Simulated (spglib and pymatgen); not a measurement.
The cell below is in an arbitrary setting: basis, origin, orientation and order of atoms are not standard.

```cif
data_O14Sn4Tm4
_chemical_formula_sum 'O14 Sn4 Tm4'
_space_group_name_H-M_alt 'P 1'
_space_group_IT_number 1
_cell_length_a 7.29004
_cell_length_b 7.29005
_cell_length_c 7.29004
_cell_angle_alpha 120.000
_cell_angle_beta 120.000
_cell_angle_gamma 60.000
loop_
_space_group_symop_operation_xyz
  'x, y, z'
loop_
_atom_site_label
_atom_site_type_symbol
_atom_site_fract_x
_atom_site_fract_y
_atom_site_fract_z
_atom_site_occupancy
O1 O 0.07612 0.63660 0.47146 1
O2 O 0.89516 0.31756 0.79050 1
O3 O 0.89516 0.88660 0.79050 1
O4 O 0.07612 0.06756 0.47146 1
O5 O 0.07612 0.63660 0.04050 1
O6 O 0.32612 0.88660 0.79050 1
O7 O 0.64516 0.63660 0.04050 1
O8 O 0.89516 0.31756 0.22146 1
O9 O 0.32612 0.88660 0.22146 1
O10 O 0.32612 0.31756 0.22146 1
O11 O 0.36064 0.35208 0.75598 1
O12 O 0.61064 0.60208 0.50598 1
O13 O 0.64516 0.06756 0.47146 1
O14 O 0.64516 0.06756 0.04050 1
Sn1 Sn 0.48564 0.97708 0.13098 1
Sn2 Sn 0.98564 0.47708 0.13098 1
Sn3 Sn 0.98564 0.97708 0.13098 1
Sn4 Sn 0.98564 0.97708 0.63098 1
Tm1 Tm 0.48564 0.47708 0.13098 1
Tm2 Tm 0.48564 0.47708 0.63098 1
Tm3 Tm 0.98564 0.47708 0.63098 1
Tm4 Tm 0.48564 0.97708 0.63098 1
```

**Question.** Determine the space group and list the independent atoms.

**Answer.** Cubic, point group m-3m, Pearson symbol cF88; the primitive cell holds 22 atoms. Sites, in one of the equivalent choices of origin:

Space group Fd-3m, origin choice 1 (No. 227); a = 10.310 Å, b = 10.310 Å, c = 10.310 Å, α = 90.00°, β = 90.00°, γ = 90.00°

| atom | site | symmetry | x | y | z |
|---|---|---|---|---|---|
| Tm | 16d | .-3m | 0.6250 | 0.6250 | 0.6250 |
| Sn | 16c | .-3m | 0.1250 | 0.1250 | 0.1250 |
| O | 8b | -43m | 0.5000 | 0.5000 | 0.5000 |
| O | 48f | 2.mm | 0.0000 | 0.0000 | 0.2155 |

The structure is the DFT-relaxed one (GGA, GGA+U or r2SCAN) of Materials Project entry mp-3334. By spglib and pymatgen, symprec 0.01 Å.
